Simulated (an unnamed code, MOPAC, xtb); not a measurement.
Two conformers of C3H8O2 (SMILES COCCO), B3LYP-D3(BJ)/def2-TZVP minima.
Conformer 1 (charge 0, multiplicity 1):
```xyz
13

C      1.92608     0.44640     0.13500
O      0.53148     0.63178     0.24361
C     -0.19514    -0.58447     0.28688
C     -1.66601    -0.23298     0.26797
O     -2.02556     0.45792    -0.91696
H      2.38442     1.43341     0.09949
H      2.32356    -0.10196     0.99822
H      2.18536    -0.10419    -0.77783
H      0.05556    -1.20285    -0.58561
H      0.05290    -1.15000     1.19642
H     -1.90613     0.36282     1.15759
H     -2.26298    -1.14573     0.29737
H     -1.40355     1.18985    -1.01063
```
Conformer 2 (charge 0, multiplicity 1, Z-matrix in Å and degrees):
```
C
H 1 1.0909
H 1 1.1009 2 107.79
O 1 1.4147 2 106.82 3 -118.59
C 4 1.4131 1 114.45 2 159.34
H 5 1.0889 4 107.03 1 -175.45
H 5 1.0956 6 108.60 4 121.71
H 5 1.0976 6 108.93 7 118.10
C 1 1.5266 2 108.94 3 119.16
H 9 1.0900 1 109.32 2 59.24
H 9 1.0958 10 107.75 1 -120.54
O 9 1.4228 10 106.31 11 -119.11
H 12 0.9632 9 108.83 10 174.00
```

No zero-point or thermal terms.

The state that PM3 reach isn't checked.

Run with the unnamed code (Gaussian basis) for Hartree–Fock, density functionals and correlated methods; MOPAC for PM3 (differences of heats of formation); xtb for the GFN methods.

**Question.** One of these levels gives 5.0 kJ/mol for the electronic energy of conformer 2 less that of conformer 1. Which?
(A) PBE/def2-TZVPP
(B) GFN1-xTB
(C) PM3

**Answer.** B, GFN1-xTB. The others give 0.2 (PM3), 17.4 (PBE/def2-TZVPP)

The unnamed code is a quantum-chemistry and plane-wave program.
